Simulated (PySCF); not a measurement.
Bonds broken one at a time in the series Al Br-H. Isolated molecules, 0 K electronic values unless said otherwise. Strings in code marks are SMILES.

All values below come from r2SCAN-D4/def2-TZVP (PySCF 2.14.0). 

```json
[
 {"species": "whole molecule (`[Br][Al]([Br])[Br]`)", "dipole moment (D)": "0.00"},
 {"species": "radical fragment (`[Br]`)", "dipole moment (D)": "0.00"},
 {"species": "radical fragment (`[Br][Al][Br]`)", "dipole moment (D)": "1.30"},
 {"species": "whole molecule (`[Br][AlH][Br]`)", "dipole moment (D)": "0.83"},
 {"species": "radical fragment (`[AlH][Br]`)", "dipole moment (D)": "1.45"},
 {"species": "whole molecule (`[Br][AlH2]`)", "dipole moment (D)": "1.15"},
 {"species": "radical fragment (`[AlH2]`)", "dipole moment (D)": "0.46"},
 {"species": "whole molecule (`[AlH3]`)", "dipole moment (D)": "0.00"}
]
```
